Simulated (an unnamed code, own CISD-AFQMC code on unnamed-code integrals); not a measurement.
H2OSi, SMILES `O=[SiH2]` (charge 0, multiplicity 1).

Cartesian coordinates (Å):
SMILES: O=[SiH2]
```xyz
4

O      1.4020    -0.5086    -0.4105
Si     0.0333    -0.0121     0.0111
H     -1.2255    -0.7756    -0.1867
H     -0.2097     1.2963     0.6713
```
Charge 0, spin multiplicity 1.

Frozen-core correlation energies in cc-pVDZ at a geometry from PBE0-D3(BJ)/def2-TZVP, on an HF energy of -364.92591 Ha (<S^2> = 0.00). Wave-function levels are from the unnamed code, the walk from an own CISD-AFQMC code on the unnamed code integrals (time step 0.005/Ha, trial state from CCSD amplitudes, largest double 0.09).

```csv
level,correlation energy (mHa)
MP2,-290.3
CCSD,-304.5
CCSD(T),-314.2
CCSDTQ,-316.1
```

Q: What correlation energy does phaseless AFQMC give, and where does it lie among these levels?

A: -316.3 ± 0.4 mHa (one standard error). AFQMC minus each level: MP2 -26.1 mHa, CCSD -11.8 mHa, CCSD(T) -2.1 mHa, CCSDTQ -0.3 mHa.
